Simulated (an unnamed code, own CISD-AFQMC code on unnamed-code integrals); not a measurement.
AlF2, SMILES `[F][Al-][F]` (excited triplet) (charge -1, multiplicity 3). This triplet is an excited state, 1.94 eV above the relaxed singlet at the level frozen-core CCSD(T)/aug-cc-pVTZ // PBE0-D3(BJ)/def2-TZVPD (unnamed code).

Z-matrix (Å, degrees):
```
Al
F 1 1.7068
F 1 1.7068 2 111.64
```
Charge -1, spin multiplicity 3.

Frozen-core correlation energies in aug-cc-pVDZ at a geometry from PBE0-D3(BJ)/def2-TZVPD, on an HF energy of -440.94149 Ha (<S^2> = 2.00). Wave-function levels are from the unnamed code, the walk from an own CISD-AFQMC code on the unnamed code integrals (time step 0.005/Ha, trial state from CCSD amplitudes, largest double 0.05).

```csv
level,correlation energy (mHa)
MP2,-464.0
CCSD,-468.2
CCSD(T),-479.3
```

Question: What correlation energy does phaseless AFQMC give, and where does it lie among these levels?

Answer: -480.7 ± 0.4 mHa (one standard error). AFQMC minus each level: MP2 -16.8 mHa, CCSD -12.5 mHa, CCSD(T) -1.4 mHa.
